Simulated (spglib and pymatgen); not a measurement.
K₃H₅Pt in P4/mbm

Space group P4/mbm (No. 127); a = 7.360 Å, b = 7.360 Å, c = 5.714 Å, α = 90.00°, β = 90.00°, γ = 90.00°

```csv
atom,site,symmetry,x,y,z
K,2a,4/m..,0.0000,0.0000,0.0000
K,4h,m.2m,0.3162,0.1838,0.5000
H,2b,4/m..,0.5000,0.5000,0.5000
H,8k,..m,0.1131,0.3869,0.2014
Pt,2d,m.mm,0.0000,0.5000,0.0000
```

### Question
List all atoms of the conventional cell.

### Answer
18 atoms, in fractional coordinates:

```tsv
atom	x	y	z
K	0.0000	0.0000	0.0000
K	0.5000	0.5000	0.0000
K	0.1838	0.6838	0.5000
K	0.3162	0.1838	0.5000
K	0.6838	0.8162	0.5000
K	0.8162	0.3162	0.5000
H	0.0000	0.0000	0.5000
H	0.5000	0.5000	0.5000
H	0.1131	0.3869	0.2014
H	0.1131	0.3869	0.7986
H	0.3869	0.8869	0.2014
H	0.3869	0.8869	0.7986
H	0.6131	0.1131	0.2014
H	0.6131	0.1131	0.7986
H	0.8869	0.6131	0.2014
H	0.8869	0.6131	0.7986
Pt	0.0000	0.5000	0.0000
Pt	0.5000	0.0000	0.0000
```

Structure: Materials Project mp-642821, relaxed with DFT. By spglib and pymatgen, symprec 0.01 Å.
